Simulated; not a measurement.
A self-consistent single point of TiAl (P4mm, 2 atoms in the cell) with the unnamed code.

Computed with PBE, PAW files (plane waves; the unnamed code).

The change in words: lattice scaled by 0.98; kpoints.mp_grid.grid: 12 12 8 → 25 25 17. Reference geometry:
```
TiAl
1.0
    2.84415     0.00000     0.00000
    0.00000     2.84415     0.00000
    0.00000     0.00000     4.09035
Ti Al
1 1
Direct
  0.00000   0.00000   0.01222
  0.50000   0.50000   0.50000
```

Reference input (self-consistent single point, DFT, PBE, plane waves, PAW files): basis.ecutwfc = 30.9 Ry; kpoints.mp_grid.grid = 12 12 8; hamiltonian.xc = pbe; hamiltonian.pseudopotentials = {kind: paw} (the program's default PAW files); scf.occupations.method = gaussian; scf.occupations.width = 0.0073 Ry. This run's input differs from it in these lines:

Input for the unnamed code:
```diff
@@ -2,5 +2,5 @@
   lattice:
-    - [2.844150, 0.000000, 0.000000]
-    - [0.000000, 2.844150, 0.000000]
-    - [0.000000, 0.000000, 4.090350]
+    - [2.787267, 0.000000, 0.000000]
+    - [0.000000, 2.787267, 0.000000]
+    - [0.000000, 0.000000, 4.008543]
   atoms:
@@ -12,3 +12,3 @@
   mp_grid:
-    grid: [12, 12, 8]
+    grid: [25, 25, 17]
 hamiltonian:
```

The program printed (abridged):

```
SCF iter   1: F=—  HF=-3038.182748 eV  |F-HF|=—  |Δ(HF+E_count)|=         —  Δρ=4.34e-2  dr2=5.78e-1  ethr=3.10e-3  ⟨swp⟩=4.9  Hψ=49413  notcnv=0
all-band conjugate gradients solve this SCF's bands
preconditioner: auto → none
SCF iter   2: F=—  HF=-3038.043315 eV  |F-HF|=—  |Δ(HF+E_count)|=   1.39e-1  Δρ=2.37e-2  dr2=2.08e-1  ethr=3.10e-3  ⟨swp⟩=2.0  Hψ=19731  notcnv=0  defer=154
   [... lines left out ...]
SCF iter   5: F=—  HF=-3037.957968 eV  |F-HF|=—  |Δ(HF+E_count)|=   1.37e-4  Δρ=4.46e-4  dr2=1.53e-4  ethr=4.37e-6  ⟨swp⟩=2.0  Hψ=12590  notcnv=0  defer=139
SCF iter   6: F=—  HF=-3037.957922 eV  |F-HF|=—  |Δ(HF+E_count)|=   4.54e-5  Δρ=8.26e-5  dr2=3.33e-6  ethr=1.02e-6  ⟨swp⟩=2.1  Hψ=12124  notcnv=0  defer=139
SCF iter   7: F=—  HF=-3037.957853 eV  |F-HF|=—  |Δ(HF+E_count)|=   6.91e-5  Δρ=1.48e-5  dr2=8.46e-8  ethr=6.67e-10  ⟨swp⟩=3.7  Hψ=37243  notcnv=0
SCF iter   8: F=-3037.957853 eV  HF=-3037.957853 eV  |F-HF|=2.15e-10  |Δ(HF+E_count)|=   4.13e-9  Δρ=1.52e-6  dr2=6.36e-10  ethr=5.64e-10  ⟨swp⟩=2.1  Hψ=31584  notcnv=0
SCF 1 converged in 8 iterations: F = -3037.957853 eV  dr2 = 6.36e-10
Free energy (F): -3037.957853 eV
Internal energy: -3037.949386 eV  (E = F + TS)
E sigma→0 (E₀):  -3037.953620 eV
Entropy (-TS):   -0.008467 eV (-4.233 meV/atom)
Fermi energy:    11.469085 eV
--- Forces (eV/Å), atoms counted from 1 ---
  atom   1  Ti     0.00000000     0.00000000    -0.32793511
  atom   2  Al    -0.00000000     0.00000000     0.32792249
--- Stress (GPa, compression-positive) ---
        5.156449       0.000000      -0.000000
        0.000000       5.156449       0.000000
       -0.000000       0.000000       5.384049
  P = ⅓ Tr σ = 5.2323 GPa (52.323 kbar)
  The stress holds the Pulay correction. Without it, at fixed plane waves, as pw.x and ABINIT print it: P = 5.1884 GPa
```

The run converged in 8 iterations. Against the reference run the free energy rises by 9.9 meV/atom, the pressure goes from -1.98 to 5.23 GPa and the largest force goes from 0.273 to 0.328 eV/Å.

The starting cell has typed, rounded lattice constants, without a prior relaxation at this level. Its lattice was rescaled by up to half a per cent. One atom was moved a little off its site on purpose. For this run, on top of that: lattice scaled by 0.98. Spin polarisation is off. With a pressure of about 5 GPa the cell is away from its equilibrium volume at this level. The unnamed code's pressure includes its estimate of the finite-basis (Pulay) stress.
